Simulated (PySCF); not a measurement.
Gas-phase reaction: ZnH2 + N2H2 → Zn + 2 NH2

Energies from PySCF, thermal terms from the rigid-rotor harmonic-oscillator model, ideal gas at 1 bar. † marks an energy on the PBE0/def2-TZVP geometry and frequencies; other levels use their own. MP2 freezes the core. Open shells (unrestricted): NH2 (multiplicity 2); the rest are closed-shell singlets. B3LYP is the form with VWN-RPA correlation. Zn: all electrons, no relativistic terms. ZnH2: computed as isolated molecules; such fragments, hydroxides, amides, oligomers or adducts are transient or little studied in the gas. MP2 isn't extrapolated to the basis-set limit; its ΔH°(298 K) is 189.7 kJ in def2-SVP and 176.1 kJ in def2-TZVPP. The harmonic model lacks anharmonicity and excited electronic states, which grow with temperature; levels with a mode under 35 cm⁻¹ are left out.

```csv
level,"ΔE electronic, kJ","ΔH°(298 K), kJ","ΔS°(298 K), J/K","ΔG°(800 K), kJ"
B3LYP/def2-TZVP†,125,126,131,19
MP2/def2-TZVPP†,175,176,131,68
PBE/def2-SVP,201,203,132,96
PBE/def2-TZVP†,166,167,131,59
PBE0/def2-QZVP†,137,139,131,31
PBE0/def2-SVP†,166,168,131,60
LDA/def2-TZVP†,253,255,131,147
ωB97M-V/def2-TZVP†,166,167,131,59
ωB97X-V/def2-TZVP†,173,175,131,67
```
ΔH° is lowest at B3LYP/def2-TZVP† and highest at LDA/def2-TZVP†. No reference value is set beside these.
